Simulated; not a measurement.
# The potential step between two gates: 2H-HfCl2 bilayer, 2H (AA')

Two oppositely charged gates put a neutral stack in a displacement field D. The voltage between them is D/ε₀ times an electrical distance, shorter than the real one because the stack screens.

Set-up. Plane waves with PAW datasets (the program's set soft_2), PBE-D3(BJ); isolated slab, charged sheets 5 Å from the outer atoms behind model barriers, atoms held. Voltages count from the uncharged case.

```tsv
run	D/ε₀ (V/nm)	step in an electron's potential, upper less lower gate (eV)
run 1	−1.810	−1.850
run 2	0.000	0.000
run 3	0.905	0.925
run 4	1.810	1.850
run 5	2.714	2.773
run 6	3.619	?
```

Q: Estimate the withheld value from the rows shown.

A least-squares line through the 5 rows shown has slope 1.0219 and intercept −0.0001; no row lies more than 0.001 eV off it. The size of the slope, 1.022 nm, is the electrical distance; the sheets are 2.000 nm apart, and screening reaches beyond the outer atoms. At 3.619 it gives 1.0219 × 3.619 + (−0.0001) = 3.698 eV, beyond the rows fitted. Rounding and scatter of the rows alone allow about ±0.001 eV there.

The run itself gives 3.694 eV: a miss of −0.004 eV, or 0.1 % of the value. Screening stays linear to within 1 % over this range.

**Limits.** The gates are model sheets, not atoms. Spin-orbit coupling is left out, which changes the bands of elements this heavy.

Measured cost of this study's runs, whether or not they are used above (PBE-D3(BJ), HfCl2, 6 atoms, cutoff 420 eV), all on 4 threads of Intel Xeon Platinum 8375C at 2.90GHz (Ice Lake), shared host:

| run | k-mesh | runs | wall time |
| --- | --- | --- | --- |
| cell relaxation | 12×12×1 | 1 | 61 s |
| SCF, bands and DOS | 24×24×1 | 3 | 56 to 69 s each |
| SCF and bands | 24×24×1 | 3 | 53 to 66 s each |

[Logs are printed without paths, hosts, clocks, repeated set-up lines and the standing remarks that a program may print on its own settings, such as how far it seeks lower states.]
